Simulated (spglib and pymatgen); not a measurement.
Rb2W(OF2)2: monoclinic, a = 10.6697 Å, b = 6.1395 Å, c = 4.9797 Å, α = 90.00°, β = 91.98°, γ = 90.00°.

Give the spacings of the planes (0 -2 3) and (-1 2 2) and the angle between them.

d(0 -2 3) = 1.459 Å, d(-1 2 2) = 1.911 Å, angle between normals 68.0°; both lie in the zone [-10 -3 -2].

Give the spacings of the planes (-1 3 0) and (3 -1 3) and the angle between them.

d(-1 3 0) = 2.010 Å, d(3 -1 3) = 1.442 Å, angle between normals 108.2°; both lie in the zone [9 3 -8].

Compute d for (-2 -1 3) and (031) and their interplanar angle.

d(-2 -1 3) = 1.548 Å, d(031) = 1.893 Å, angle between normals 83.2°; both lie in the zone [-5 1 -3].

The structure is the DFT-relaxed one (GGA, GGA+U or r2SCAN) of Materials Project entry mp-1219649. (spglib and pymatgen; tolerance 0.01 Å.)
